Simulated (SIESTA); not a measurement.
SIESTA 5.4.2, DFT, PBE, numerical atomic orbitals DZP, PseudoDojo PBE standard norm-conserving (rewritten from UPF to PSML): K3InP2 (from the phase in space group 72, mp-20256) (P4K6In2), 12 atoms. Basis and mesh were picked for this test and aren't claimed converged.

- cell: 8.89, 8.89, 8.89 Å; 128.8, 70.5, 135°
- task: scf
- k mesh: 4×4×4
- PAO.BasisSize: DZP
- PAO.EnergyShift: 0.01 Ry
- MeshCutoff: 300 Ry
- ElectronicTemperature: 300 K
- MaxSCFIterations: 200
- SCF.DM.Tolerance: 0.0001
- Diag.ParallelOverK: true
- SolutionMethod: diagon (default)
- Diag.Algorithm: Divide-and-Conquer (default)
- SCF.H.Tolerance: 0.001 eV (default)
- k-points: 44
- basis orbitals: 142
- electrons: 100
- real-space mesh: 90×64×90

Settings of this run: SCF.Mixer.Method = linear, SCF.Mixer.Weight = 0.25, SCF.Mixer.History = 6, SCF.Mix = Hamiltonian, SCF.Mix.First = true, SCF.Mixer.Restart = 0; 2 ranks.

```
iteration  FreeEng (eV)     dDmax  dHmax (eV)
---------  ------------  --------  ----------
1          -9269.294207  1.477914    4.581159
2          -9273.489841  0.068875    1.992119
3          -9274.245300  0.039038    1.161827
4          -9274.399179  0.023370    0.712744
5          -9274.440133  0.014568    0.455940
6          -9274.454597  0.009336    0.299372
7          -9274.460599  0.006087    0.200625
8          -9274.463257  0.004009    0.135415
9          -9274.464463  0.002657    0.091694
10         -9274.465016  0.001767    0.062210
11         -9274.465270  0.001177    0.042256
12         -9274.465388  0.000785    0.028722
13         -9274.465443  0.000524    0.019531
14         -9274.465469  0.000350    0.013322
15         -9274.465481  0.000234    0.009129
16         -9274.465486  0.000158    0.006269
17         -9274.465489  0.000108    0.004313
18         -9274.465490  0.000075    0.002974
19         -9274.465491  0.000056    0.002056
20         -9274.465491  0.000042    0.001424
21         -9274.465491  0.000033    0.000989
```

It converged after 21 SCF iterations.

Which change of one setting makes this cycle converge in far fewer steps?

Several could match; the one computed here: SCF.Mixer.Method = Pulay (9 SCF iterations), all else kept. The first change moves the result by: energy equal as printed, forces (largest component) 0.070 meV/Å, pressure under 0.001 GPa. Counts are of single runs.
